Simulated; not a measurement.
# What K3AuS (built on the sites of a database entry of K3AuO) distorts into

Aim: this structure of K3AuS (built on the sites of a database entry of K3AuO) is to be tested for unstable modes, and one is followed downhill.

Calculated with an electronic-structure code; DFT PBEsol, scalar-relativistic, plane waves, PAW.

The structure was built from a prototype and need not be the compound's stable phase.

### Step 1. The structure

The structure is cubic, space group Pm-3m (No. 221). Conventional cell: a = 5.912 Å, b = 5.912 Å, c = 5.912 Å, α = 90.00°, β = 90.00°, γ = 90.00°. Nearest to K lie 2 S at 2.96 Å. Nearest to Au lie 12 K at 4.18 Å. Nearest to S lie 6 K at 2.96 Å. Farther neighbours and most contacts between anions are not listed.

### Step 2. The dispersion

The cell comes from relaxations at this level that are not shown. Stability and thermal properties need the whole zone. Linear response on a 2×2×2 q mesh gives force constants as far as a supercell of that size would, and the tensors from the zone-centre run are typed in so that the long-range dipole term is interpolated apart.

File input.yaml:

```yaml
crystal:
  lattice:
    - [5.9119141002, 0.0, 0.0]
    - [0.0, 5.9119141002, 0.0]
    - [0.0, 0.0, 5.9119141002]
  atoms:
    - { symbol: K, position: [0.5, 0.5, 0.0] }
    - { symbol: K, position: [0.0, 0.5, 0.5] }
    - { symbol: K, position: [0.5, 0.0, 0.5] }
    - { symbol: Au, position: [0.0, 0.0, 0.0] }
    - { symbol: S, position: [0.5, 0.5, 0.5] }
kpoints:
  mp_grid: { grid: [4, 4, 4] }
hamiltonian:
  xc: pbesol
scf:
  occupations: { method: fixed }
output:
  eigenvalues: true
phonons:
  method: dfpt
  qmesh: [2, 2, 2]
  temperatures: { t_max: 1000, t_step: 50 }
  qpath:
    path:
      - [[0.0, 0.0, 0.0], [0.0, 0.5, 0.0], [0.5, 0.5, 0.0], [0.0, 0.0, 0.0], [0.5, 0.5, 0.5], [0.0, 0.5, 0.0]]
      - [[0.5, 0.5, 0.5], [0.5, 0.5, 0.0]]
    npoints: 10
  non_analytic_term:
    high_frequency_dielectric_tensor: [[3.47, 0.0, 0.0], [0.0, 3.47, 0.0], [0.0, 0.0, 3.47]]
    born_effective_charges:
      - { species: K, tensor: [[1.1104, 0.0, 0.0], [0.0, 1.1104, 0.0], [0.0, 0.0, 1.1676]] }
      - { species: K, tensor: [[1.1676, 0.0, 0.0], [0.0, 1.1104, 0.0], [0.0, 0.0, 1.1104]] }
      - { species: K, tensor: [[1.1104, 0.0, 0.0], [0.0, 1.1676, 0.0], [0.0, 0.0, 1.1104]] }
      - { species: Au, tensor: [[-1.232, 0.0, 0.0], [0.0, -1.232, 0.0], [0.0, 0.0, -1.232]] }
      - { species: S, tensor: [[-2.1565, 0.0, 0.0], [0.0, -2.1565, 0.0], [0.0, 0.0, -2.1565]] }
    source: "zone-centre run at this cell"
```

On the command line:

```sh
$ dft run input.yaml --threads 8 --pin off --max-ram 14336MiB --backend cpu --events-out ev --progress --plain --runs-dir out
```

Numbers of over 12 decimals in the logs are rounded to 6 here.

Log:

```text
Engine: dft, aarch64-unknown-linux-gnu
Pseudopotentials: kind: paw
Pseudopotential: K, paw, valence charge 9, recommended cutoff 420 eV (normal), K.paw
Pseudopotential: Au, paw, valence charge 19, recommended cutoff 420 eV (normal), Au.paw
Pseudopotential: S, paw, valence charge 6, recommended cutoff 420 eV (normal), S.paw
Functional definition: PBEsol
  exchange = pbesol_x
  correlation = pbesol_c
Crystal: 5 atoms, lattice volume = 206.626 Å³
Basis set: ecut = 420 eV, 3959 PW (Γ), exchange–correlation on 80×80×80 points (8 copies of the dense FFT grid, shifted against one another)
Bands: 32, of which v1, the nominal top of the filled ones, is band 26 counted from 1 (25 counted from 0)
Symmetry: 48 space group operations
k-points: 10 of 64
Non-local potential: K, projectors of the file, l = 0: 3, l = 1: 2, l = 2: 2
Non-local potential: Au, projectors of the file, l = 0: 3, l = 1: 2, l = 2: 2, l = 3: 1
Non-local potential: S, projectors of the file, l = 0: 2, l = 1: 2, l = 2: 2
PAW form: soft (Blöchl's): semilocal exchange-correlation on the pseudo side does not see the compensation charge
PAW frozen core: K, regenerated for the run's functional, and the local potential with it (the file was generated under x = pbe(κ = 0.804, μ = 0.219515), c = pbe(β = 0.066725))
PAW frozen core: Au, regenerated for the run's functional, and the local potential with it (the file was generated under x = pbe(κ = 0.804, μ = 0.219515), c = pbe(β = 0.066725))
PAW frozen core: S, regenerated for the run's functional, and the local potential with it (the file was generated under x = pbe(κ = 0.804, μ = 0.219515), c = pbe(β = 0.066725))
PAW one-centre angular grid: K, 110 points (default); XC on 64 Gauss nodes
PAW one-centre angular grid: Au, 590 points (default); XC on 64 Gauss nodes
PAW one-centre angular grid: S, 110 points (default); XC on 64 Gauss nodes
Initial density: superposition of atomic densities (neutral atoms: chi_scale 0, normalization atom), corrected by the library's trained network
Initial wavefunctions: pseudopotential atomic-orbital guess
Functional: x = pbesol(κ = 0.804, μ = 0.123457), c = pbesol(β = 0.046)
SCF iter   1: F=—  HF=-18442.796872 eV  |F-HF|=—  |Δ(HF+E_count)|=         —  Δρ=2.04e-3  dr2=1.19e-2  ethr=1.77e-3  ⟨swp⟩=5.1  Hψ=1084  notcnv=0  defer=31
preconditioner: auto → Resta (q_TF=auto, 2.168 Å⁻¹)  ε∞=3.0  [insulator: Δε(μ)=1.587 eV  Ē_g=11.289 eV  n_scr=32 (ndim 8)  ℏωp=15.9 eV  f_vac=0.185  ε∞_Penn≈3.0]
SCF iter   2: F=—  HF=-18442.796645 eV  |F-HF|=—  |Δ(HF+E_count)|=   2.27e-4  Δρ=8.68e-4  dr2=1.75e-3  ethr=2.29e-5  ⟨swp⟩=2.2  Hψ=535  notcnv=0  defer=35
SCF iter   3: F=—  HF=-18442.797019 eV  |F-HF|=—  |Δ(HF+E_count)|=   3.73e-4  Δρ=3.40e-4  dr2=2.59e-4  ethr=3.36e-6  ⟨swp⟩=2.0  Hψ=514  notcnv=0  defer=35
SCF iter   4: F=—  HF=-18442.797185 eV  |F-HF|=—  |Δ(HF+E_count)|=   1.67e-4  Δρ=1.19e-4  dr2=6.08e-5  ethr=4.99e-7  ⟨swp⟩=2.0  Hψ=420  notcnv=0  defer=35
SCF iter   5: F=—  HF=-18442.797225 eV  |F-HF|=—  |Δ(HF+E_count)|=   3.94e-5  Δρ=4.32e-5  dr2=3.94e-6  ethr=1.17e-7  ⟨swp⟩=2.0  Hψ=395  notcnv=0  defer=22
SCF iter   6: F=—  HF=-18442.797226 eV  |F-HF|=—  |Δ(HF+E_count)|=   1.18e-6  Δρ=1.22e-5  dr2=4.12e-7  ethr=7.58e-9  ⟨swp⟩=2.0  Hψ=407  notcnv=0  defer=18
SCF iter   7: F=—  HF=-18442.797227 eV  |F-HF|=—  |Δ(HF+E_count)|=   1.19e-6  Δρ=2.65e-6  dr2=2.33e-8  ethr=7.93e-10  ⟨swp⟩=2.1  Hψ=487  notcnv=0  defer=18
SCF iter   8: F=—  HF=-18442.797227 eV  |F-HF|=—  |Δ(HF+E_count)|=   9.36e-8  Δρ=5.29e-7  dr2=6.33e-10  ethr=4.47e-11  ⟨swp⟩=2.0  Hψ=490  notcnv=0  defer=18
SCF iter   9: F=—  HF=-18442.797227 eV  |F-HF|=—  |Δ(HF+E_count)|=  8.69e-10  Δρ=1.40e-7  dr2=5.25e-11  ethr=1.22e-12  ⟨swp⟩=2.6  Hψ=544  notcnv=0  defer=18
SCF iter  10: F=-18442.797227 eV  HF=-18442.797227 eV  |F-HF|=3.64e-12  |Δ(HF+E_count)|=  7.28e-12  Δρ=1.61e-8  dr2=4.44e-13  ethr=1.00e-12  ⟨swp⟩=12.0  Hψ=1866  notcnv=0
SCF 1 converged in 10 iterations: F = -18442.797227 eV  dr2 = 4.44e-13
  greatest PAW one-centre occupation: 1.001 electrons in one spin orbital (limit 2), on the Au atom at site 3 (counted from 0), in its partial waves of l = 0
NSCF: frozen V_eff on 10 k-points
NSCF: frozen V_eff on 27 k-points
DFPT response loops at q = (0, 0, 0) (fractional): preconditioner auto → none (the input reference at scf.mixing.eps_inf says where Resta's filter doesn't serve); β = 0.50; Broyden in place of MSR1
NSCF: frozen V_eff on 54 k-points
DFPT response loops at q = (0, 0, -0.5) (fractional): mixed as the last ones told, above
NSCF: frozen V_eff on 54 k-points
DFPT response loops at q = (0, -0.5, -0.5) (fractional): mixed as the last ones told, above
NSCF: frozen V_eff on 54 k-points
DFPT response loops at q = (-0.5, -0.5, -0.5) (fractional): mixed as the last ones told, above
SCF converged after 10 iterations
Free energy (F): -18442.797227 eV
Harris-Foulkes:  -18442.797227 eV  (|F-HF|=3.64e-12)
Internal energy: -18442.797227 eV  (E = F + TS)
E sigma→0 (E₀):  -18442.797227 eV
Fermi energy:    2.470841 eV
--- Per-component energies (eV) ---
  E_band       = -853.135658
  E_kinetic    = 1477.012049
  E_local      = -5562.110441  (includes V_loc(G=0)·N_el)
  E_nonlocal   = 146.815018
  E_hartree    = 2198.345141
  E_xc         = -722.245103
  E_vxc        = -851.525254  (∫ρ·V_xc dr)
  E_paw        = -12436.677945  (= ΣΔE_a)
  E_vpaw       = -460.018667  (= ΣTr[D̂ρ^β])
  E_aug_tail   = 0.001362  (compensation charges beyond the density's cutoff)
  E_ewald      = -3544.632393
  E_core_change = 0.695084  (= ΣΔE_core)
  E_smearing   = -0.000000  (= −TS)
  E_closure    = 0.000000  (closes the sum)
  Σ components = -18442.797227   (vs F -18442.797227, Δ=0.00e0)
--- Band table (eV; the first three rows and the last of 10) ---
  k-point 0: bands = [... 22 lower, 0.8773, 2.4708, 2.4708, 2.4708, 6.6722, 6.6722, 6.6722, 6.7983, ... 2 higher]
  k-point 1: bands = [... 22 lower, 0.9363, 2.2063, 2.4534, 2.4534, 4.9440, 6.2972, 6.2972, 7.0950, ... 2 higher]
  k-point 2: bands = [... 22 lower, 1.0366, 2.0640, 2.4363, 2.4363, 4.1322, 6.0948, 6.0948, 7.6017, ... 2 higher]
  k-point 9: bands = [... 22 lower, 1.4602, 1.6883, 1.6883, 1.6883, 5.1873, 5.1873, 5.1873, 7.6499, ... 2 higher]
--- Phonons (Γ-DFPT): 4 representative perturbations + reference (Σ response iterations 13) ---
  ASR residual: 9.556e-5 → 0.000e0 eV/Å²; symmetrization residual: 5.169e-6 eV/Å²
  ASR residual per site (eV/Å²): 8.64e-6 8.64e-6 8.64e-6 4.76e-6 9.56e-5
  Γ frequencies (cm⁻¹): -33.87 -33.87 -33.87 -21.29 -21.29 -21.29 0.00 0.00 0.00 78.97 78.97 78.97 239.43 239.43 239.43
--- Phonons (arbitrary-q DFPT): 4 irreducible q on the 2×2×2 mesh ---
  q = [0.0000, 0.0000, 0.0000] (star 1, of the zone-centre solve; hermiticity 2.33e-6, symmetrization 2.46e-12): -33.87 -33.87 -33.87 -21.29 -21.29 -21.29 -0.00 0.00 0.00 78.97 78.97 78.97 239.43 239.43 239.43
  q = [0.0000, 0.0000, -0.5000] (star 3, 9 solved perturbations in 216 linear systems a pass and spin channel, the states on 27 of 64 k-point pairs; hermiticity 2.74e-6, symmetrization 3.75e-7): -28.61 -28.61 -21.74 -21.74 15.61 21.87 29.87 29.87 70.27 76.45 76.45 186.92 212.86 239.59 239.59
  q = [0.0000, -0.5000, -0.5000] (star 3, 9 solved perturbations in 216 linear systems a pass and spin channel, the states on 27 of 64 k-point pairs; hermiticity 3.92e-6, symmetrization 5.91e-7): -52.83 -35.56 -35.56 -11.86 23.34 23.34 42.58 42.58 68.52 90.36 168.95 199.91 199.91 200.51 239.69
  q = [-0.5000, -0.5000, -0.5000] (star 1, 4 solved perturbations in 81 linear systems a pass and spin channel, the states on 27 of 64 k-point pairs; hermiticity 1.58e-6, symmetrization 6.76e-7): -53.27 -53.27 -53.27 -29.81 -29.81 -29.81 68.35 68.35 68.35 168.80 168.80 201.92 201.92 201.92 206.92
  sum rule: each row above includes the acoustic sum rule's correction from the zone centre's row sums; it moved no ω² by more than (0.90 cm⁻¹)²
  mesh force constants: q→R imaginary residual 3.43e-18; ASR residual 9.556e-5 → 0.000e0 eV/Å²; symmetrization residual 2.665e-15 eV/Å²
  interpolated dispersion: 63 rows × 15 modes
  density of states and harmonic sums: on the 12×12×12 q-mesh, interpolated from the force constants of a 2×2×2 supercell (with the dipole–dipole term of supplied tensors)
  largest difference from the sums on the solved wave vectors: F 1.19e-1 eV, S 1.43e-4 and C_V 3.67e-5 eV/K
  zero-point energy: 0.077102 eV/cell   skipped modes (ω ≤ 0): 434, of them read as no rigid motion or as one in doubt: 431 (5.154e0 modes/cell left out, lowest -53.27 cm⁻¹)   left out of the sums: 3.44e-1 of the cell's modes: C_V's classical limit lies that fraction below 3 k_B per atom; for a crystal, a wire or a layer, F and S can be off by more, and a phonons.interpolated_qmesh denser along its periods is the remedy for the sampling
```

Wall time 1.8 min (8 threads of Arm Neoverse N1, shared host); peak memory 1.2 GiB.

Numbers from this step:

```yaml
gap_on_the_k_mesh: 1.661 eV
volume_per_atom: 41.33 Å³
sum_rule_residual_before_enforcement: 9.56e-5 eV/Å²
lowest_frequency_on_the_path: -53.27 cm⁻¹
point_group: m-3m
highest_frequency_on_the_path_or_at_a_solved_wavevector: 262.3 cm⁻¹
highest_optical_mode_at_the_zone_centre_no_lo_to_term: 239.4 cm⁻¹
lowest_optical_zone_centre_mode: -33.87 cm⁻¹
lowest_mode_on_the_q_mesh_acoustic_modes_at_gamma_apart: -53.27 cm⁻¹
```

Frequencies (cm⁻¹) solved at each irreducible wavevector; negative means imaginary. Frequencies by wavevector, by row:

```
q in reciprocal lattice units  star  mode 1  mode 2  mode 3  mode 4  mode 13  mode 14  mode 15
                        0 0 0     1   -33.9   -33.9   -33.9   -21.3    239.4    239.4    239.4
                     0 0 -0.5     3   -28.6   -28.6   -21.7   -21.7    212.9    239.6    239.6
                  0 -0.5 -0.5     3   -52.8   -35.6   -35.6   -11.9    199.9    200.5    239.7
               -0.5 -0.5 -0.5     1   -53.3   -53.3   -53.3   -29.8    201.9    201.9    206.9
```

Interpolated from a 2×2×2 q mesh, with the LO-TO term (at Γ the limit along the path; where Γ stands inside the path, tables give the limit on arrival). The phonon branches at the labelled points (cm⁻¹):

```
    point  branch 1  branch 2  branch 3  branch 4  branch 12  branch 13  branch 14  branch 15
        Γ       -34       -34       -21       -21        100        239        239        262
  halfway       -32       -32       -19       -19        132        240        240        248
        X       -29       -29       -22       -22        187        213        240        240
  halfway       -46       -28       -26       -23        184        206        233        240
        M       -53       -36       -36       -12        200        200        200        240
  halfway       -42       -29       -28       -17        134        225        240        246
        Γ       -34       -34       -21       -21        100        239        239        262
  halfway       -41       -38       -38       -21        135        226        226        246
        R       -53       -53       -53       -30        202        202        202        207
  halfway       -47       -43       -36       -26        183        203        226        237
        X       -29       -29       -22       -22        187        213        240        240
jump to R       -53       -53       -53       -30        202        202        202        207
  halfway       -53       -44       -44       -27        196        201        201        232
        M       -53       -36       -36       -12        200        200        200        240
```

Symmetry leaves 4 wavevectors to solve. The lowest mode among them, the acoustic zeros apart, lies at q = (-0.5, -0.5, -0.5) and is imaginary, 53.3i cm⁻¹, so the energy falls along it.

### Step 3. The mode frozen in, largest atomic shift 0 Å

The mode followed lies at q = (-0.5, -0.5, -0.5) with frequency 53.3i cm⁻¹ and is 3-fold degenerate, the softest among the wavevectors solved. At small amplitude the distorted cell has space group no. 167 by a symmetry search on the positions. The undistorted cell that holds it gives the zero of energy on the same k mesh.

System of this step: K3AuS (built on the sites of a database entry of K3AuO). The structure is cubic, space group Pm-3m (No. 221). The conventional cell has a = 5.912 Å, b = 5.912 Å, c = 5.912 Å, α = 90.00°, β = 90.00°, γ = 90.00°. Nearest to K lie 2 S at 2.96 Å. Nearest to Au lie 12 K at 4.18 Å. S has 6 K at 2.96 Å nearest. Farther neighbours and most contacts between anions are not listed.

File input.yaml:

```yaml
crystal:
  lattice:
    - [5.9119141002, 5.9119141002, 0.0]
    - [5.9119141002, 0.0, 5.9119141002]
    - [5.9119141002, 0.0, -5.9119141002]
  atoms:
    - { symbol: K, position: [0.5, 0.0, 0.0] }
    - { symbol: K, position: [0.5, 0.5, 0.5] }
    - { symbol: K, position: [0.5, 0.0, 0.5] }
    - { symbol: K, position: [0.5, 0.5, 0.0] }
    - { symbol: K, position: [0.0, 0.5, 0.0] }
    - { symbol: K, position: [0.0, 0.0, 0.5] }
    - { symbol: Au, position: [0.0, 0.0, 0.0] }
    - { symbol: Au, position: [0.0, 0.5, 0.5] }
    - { symbol: S, position: [0.5, 0.25, 0.75] }
    - { symbol: S, position: [0.5, 0.75, 0.25] }
kpoints:
  mp_grid: { grid: [4, 4, 4] }
hamiltonian:
  xc: pbesol
scf:
  occupations: { method: gaussian, width: 0.02 }
output:
  forces: true
  stress: true
  eigenvalues: true
```

Log:

```text
[...]
Crystal: 10 atoms, lattice volume = 413.251 Å³
Basis set: ecut = 420 eV, 7991 PW (Γ), exchange–correlation on 120×120×120 points (8 copies of the dense FFT grid, shifted against one another)
Bands: 63, of which v1, the nominal top of the filled ones, is band 52 counted from 1 (51 counted from 0)
Symmetry: 96 space group operations
[...]
k-points: 8 of 64
[...]
k-point 0: bands = [... 48 lower, 1.6870, 2.4694, 2.4694, 2.4694, 5.1873, 5.1873, 5.1873, 6.6722, ... 5 higher]
  k-point 1: bands = [... 48 lower, 1.7911, 2.3327, 2.3327, 2.4260, 5.1661, 5.2410, 5.2410, 5.5349, ... 5 higher]
  k-point 2: bands = [... 48 lower, 2.0355, 2.0355, 2.1552, 2.1552, 5.0806, 5.0806, 5.4701, 5.4701, ... 5 higher]
  k-point 7: bands = [... 48 lower, 2.0056, 2.0056, 2.3958, 2.3958, 4.5217, 4.5217, 5.4200, 5.4200, ... 5 higher]
[key lines of the parts left out:]
SCF converged after 7 iterations
Free energy (F): -36885.596067 eV
Fermi energy:    3.300828 eV
P = ⅓ Tr σ = 0.0066 GPa (0.066 kbar)
```

Elapsed: 3.5 s, on 8 threads; peak memory 1.2 GiB; 22 s of CPU time.

Numbers from this step:

```yaml
pressure: 0.006581 GPa
gap_on_the_k_mesh: 1.663 eV
energy_from_the_undistorted_cell: 0 meV/atom
```

At this level the gap is 1.66 eV on the k-mesh of the self-consistent run, which can miss the band edges.

### Step 4. The mode frozen in, largest atomic shift 0.6 Å

The atoms are moved along the unstable eigenvector, the largest shift by 0.6 Å, with the cell fixed.

File input.yaml:

```yaml
crystal:
  lattice:
    - [5.9119141002, 5.9119141002, 0.0]
    - [5.9119141002, 0.0, 5.9119141002]
    - [5.9119141002, 0.0, -5.9119141002]
  atoms:
    - { symbol: K, position: [0.5717642478, 0.0, 0.0] }
    - { symbol: K, position: [0.4282357522, 0.5, 0.5] }
    - { symbol: K, position: [0.5717642478, -0.0717642478, 0.5] }
    - { symbol: K, position: [0.4282357522, 0.5717642478, 0.0] }
    - { symbol: K, position: [0.0, 0.4282357522, 0.0] }
    - { symbol: K, position: [0.0, 0.0717642478, 0.5] }
    - { symbol: Au, position: [0.0, 0.0, 0.0] }
    - { symbol: Au, position: [0.0, 0.5, 0.5] }
    - { symbol: S, position: [0.5, 0.25, 0.75] }
    - { symbol: S, position: [0.5, 0.75, 0.25] }
kpoints:
  mp_grid: { grid: [4, 4, 4] }
hamiltonian:
  xc: pbesol
scf:
  occupations: { method: gaussian, width: 0.02 }
output:
  forces: true
  stress: true
  eigenvalues: true
```

Log:

```text
[...]
Crystal: 10 atoms, lattice volume = 413.251 Å³
Basis set: ecut = 420 eV, 7991 PW (Γ), exchange–correlation on 120×120×120 points (8 copies of the dense FFT grid, shifted against one another)
Bands: 63, of which v1, the nominal top of the filled ones, is band 52 counted from 1 (51 counted from 0)
Symmetry: 12 space group operations
[...]
k-points: 13 of 64
[...]
k-point 0: bands = [... 48 lower, 1.8591, 2.4388, 2.4546, 2.4546, 5.1313, 5.1515, 5.1515, 6.3619, ... 5 higher]
  k-point 1: bands = [... 48 lower, 1.9274, 2.3449, 2.3449, 2.4337, 5.1572, 5.2197, 5.2197, 5.4070, ... 5 higher]
  k-point 2: bands = [... 48 lower, 2.1055, 2.1055, 2.2291, 2.2291, 5.0499, 5.0499, 5.4604, 5.4604, ... 5 higher]
  k-point 12: bands = [... 48 lower, 2.1016, 2.1016, 2.4120, 2.4120, 4.5332, 4.5332, 5.4166, 5.4166, ... 5 higher]
[key lines of the parts left out:]
SCF converged after 7 iterations
Free energy (F): -36885.912906 eV
Fermi energy:    3.294232 eV
P = ⅓ Tr σ = -0.4596 GPa (-4.596 kbar)
```

It took 4.9 s on 8 threads; peak memory 1.4 GiB; 36 s of CPU time.

Numbers from this step:

* pressure: -0.4596 GPa
* gap on the k-mesh: 1.679 eV
* energy from the undistorted cell: -31.68 meV/atom

The energy, extrapolated to zero smearing, is -31.68 meV/atom against the undistorted cell.

The run ends at a pressure of -0.46 GPa, with forces up to 0.11 eV/Å.

### Step 5. Energy along the mode, all amplitudes (two of the runs are shown above)

An imaginary frequency means negative curvature, so the energy should fall and then rise again as anharmonic terms take over.

Numbers from this step:

- depth at the lowest point sampled: 31.68 meV/atom
- largest atomic shift at that point: 0.6 Å

Energy from the parent against largest atomic shift:

```
largest atomic shift (Å)  energy from the parent (meV/atom)
                   0.000                                  0
                   0.040                             -0.195
                   0.080                             -0.778
                   0.140                              -2.36
                   0.220                              -5.69
                   0.320                              -11.5
                   0.450                              -20.8
                   0.600                              -31.7
```

Displacement at unit largest shift by atom:

```
atom   x (Å)   y (Å)   z (Å)   size
  K1   0.707   0.707   0.000  1.000
  K2  -0.707  -0.707   0.000  1.000
  K3   0.000   0.707  -0.707  1.000
  K4   0.000  -0.707   0.707  1.000
  K5  -0.707   0.000  -0.707  1.000
  K6   0.707   0.000   0.707  1.000
 Au7   0.000   0.000   0.000  0.000
 Au8   0.000   0.000   0.000  0.000
  S9   0.000   0.000   0.000  0.000
 S10   0.000   0.000   0.000  0.000
```

The lowest of the steps tried is the last one, at 0.6 Å, 31.7 meV/atom below the parent; the bottom of the well need not coincide with a step.

[end of part 1 of 2]

[Logs are printed without paths, hosts, clocks, repeated set-up lines and the standing remarks that a program may print on its own settings, such as how far it seeks lower states.]

[Hosts, paths, dates, database ids (printed as entryN), source tags and the programs' standing remarks are cut or masked in the printed files.]
